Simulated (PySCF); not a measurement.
Gas-phase reaction: Ge3H8 + 2 I2 → GeI4 + 2 GeH4

Computed with PySCF and rigid-rotor harmonic-oscillator thermochemistry at 1 bar. † marks an energy on the PBE0/def2-TZVP geometry and frequencies; other levels use their own. MP2 and CCSD(T) freeze the core. All species are closed-shell singlets. I: scalar-relativistic def2 core potential, no spin-orbit coupling. Ge: all electrons, no relativistic terms. MP2 isn't extrapolated to the basis-set limit; its ΔH°(298 K) is -303.5 kJ in def2-SVP and -306.1 kJ in def2-TZVPP. CCSD(T) isn't extrapolated to the basis-set limit. The harmonic model lacks anharmonicity and excited electronic states, which grow with temperature; levels with a mode under 35 cm⁻¹ are left out. Internal rotation in Ge3H8 is treated as a harmonic vibration of one conformer, which makes the entropy rough. Soft modes under 120 cm⁻¹ make the harmonic entropy rough for GeI4.

```json
[
 {"level": "CCSD(T)/def2-SVP†", "ΔE electronic, kJ": "-273", "ΔH°(298 K), kJ": "-273", "ΔS°(298 K), J/K": "-41", "ΔG°(2500 K), kJ": "-143"},
 {"level": "M06-2X/def2-TZVP†", "ΔE electronic, kJ": "-279", "ΔH°(298 K), kJ": "-279", "ΔS°(298 K), J/K": "-41", "ΔG°(2500 K), kJ": "-149"},
 {"level": "MP2/def2-SVP†", "ΔE electronic, kJ": "-303", "ΔH°(298 K), kJ": "-303", "ΔS°(298 K), J/K": "-41", "ΔG°(2500 K), kJ": "-173"},
 {"level": "MP2/def2-TZVPP†", "ΔE electronic, kJ": "-306", "ΔH°(298 K), kJ": "-306", "ΔS°(298 K), J/K": "-41", "ΔG°(2500 K), kJ": "-175"},
 {"level": "PBE/def2-SVP", "ΔE electronic, kJ": "-248", "ΔH°(298 K), kJ": "-248", "ΔS°(298 K), J/K": "-42", "ΔG°(2500 K), kJ": "-115"},
 {"level": "PBE0/def2-QZVP†", "ΔE electronic, kJ": "-239", "ΔH°(298 K), kJ": "-239", "ΔS°(298 K), J/K": "-41", "ΔG°(2500 K), kJ": "-108"},
 {"level": "ωB97M-V/def2-TZVP†", "ΔE electronic, kJ": "-255", "ΔH°(298 K), kJ": "-255", "ΔS°(298 K), J/K": "-41", "ΔG°(2500 K), kJ": "-125"},
 {"level": "ωB97X-V/def2-TZVP†", "ΔE electronic, kJ": "-254", "ΔH°(298 K), kJ": "-254", "ΔS°(298 K), J/K": "-41", "ΔG°(2500 K), kJ": "-123"}
]
```
ΔH° is lowest at MP2/def2-TZVPP† and highest at PBE0/def2-QZVP†. No reference value is set beside these.
